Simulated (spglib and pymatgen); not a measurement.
Space group Fm-3m (No. 225); a = 8.6374 Å, b = 8.6374 Å, c = 8.6374 Å, α = 90.00°, β = 90.00°, γ = 90.00°

```json
[
 {"atom": "Ba", "site": "8c", "symmetry": "-43m", "x": "0.2500", "y": "0.2500", "z": "0.2500"},
 {"atom": "Eu", "site": "4b", "symmetry": "m-3m", "x": "0.5000", "y": "0.5000", "z": "0.5000"},
 {"atom": "Nb", "site": "4a", "symmetry": "m-3m", "x": "0.0000", "y": "0.0000", "z": "0.0000"},
 {"atom": "O", "site": "24e", "symmetry": "4m.m", "x": "0.0000", "y": "0.0000", "z": "0.2340"}
]
```

Q: How many optical modes are there at Γ, of which symmetry, and which show in IR and Raman spectra?

A: Point group m-3m, 10 atoms in the primitive cell, 30 modes. Γ = A1g + Eg + T1g + 2T2g + 5T1u + T2u. Acoustic: T1u. IR active: 4T1u. Raman active: A1g + Eg + 2T2g. Silent: T1g + T2u. (Labels as in phonopy's character tables, standard setting.)

Coordinates from mp-22279 of the Materials Project (computed, not measured). Analysis: spglib and pymatgen, 0.01 Å.
